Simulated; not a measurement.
CF3O3S, SMILES C(F)(F)(S([O])(=O)=O)F (connectivity only; charge and spin as stated), charge -1, multiplicity 1. Atoms are numbered in the order given.

```xyz
8

O      1.2483    -0.7207    -1.2397
S      0.0000     0.0000    -0.9227
O      0.0000     1.4414    -1.2397
O     -1.2483    -0.7207    -1.2397
C      0.0000     0.0000     0.9493
F      1.0782     0.6225     1.4403
F      0.0000    -1.2450     1.4403
F     -1.0782     0.6225     1.4403
```
Charge -1, spin multiplicity 1.

The structure is a stationary point at PBE0-D3(BJ)/def2-SVPD. The spin state was assumed, not searched. The isomer is the one that the SMILES or the coordinates give; other isomers of the formula were not compared.

Two levels are set side by side: PBE-D3(BJ)/def2-SVPD and PBE0-D3(BJ)/def2-SVPD. Each level has its own optimised geometry; the coordinates shown are those of the second. Differences are taken from unrounded values.

| quantity | PBE0-D3(BJ) |
|---|---|
| mean bond length (Å) | 1.473 |
| bond O1–S2 (Å) | 1.476 |
| bond S2–O3 (Å) | 1.476 |
| bond S2–O4 (Å) | 1.476 |
| bond S2–C5 (Å) | 1.872 |
| bond C5–F6 (Å) | 1.338 |
| bond C5–F7 (Å) | 1.338 |
| bond C5–F8 (Å) | 1.338 |

### Question
What does PBE-D3(BJ) give, and how far is it from PBE0-D3(BJ)? (Estimate from the structure and the level; the computed values follow.)

### Answer

```tsv
quantity	PBE-D3(BJ)	PBE-D3(BJ) minus PBE0-D3(BJ)
mean bond length (Å)	1.498	0.025
bond O1–S2 (Å)	1.500	0.024
bond S2–O3 (Å)	1.500	0.024
bond S2–O4 (Å)	1.500	0.024
bond S2–C5 (Å)	1.912	0.040
bond C5–F6 (Å)	1.359	0.021
bond C5–F7 (Å)	1.359	0.021
bond C5–F8 (Å)	1.359	0.021
```

GGA bonds tend to be longer and softer than those of functionals with exact exchange. Differences between two approximate levels are no errors against the true value.
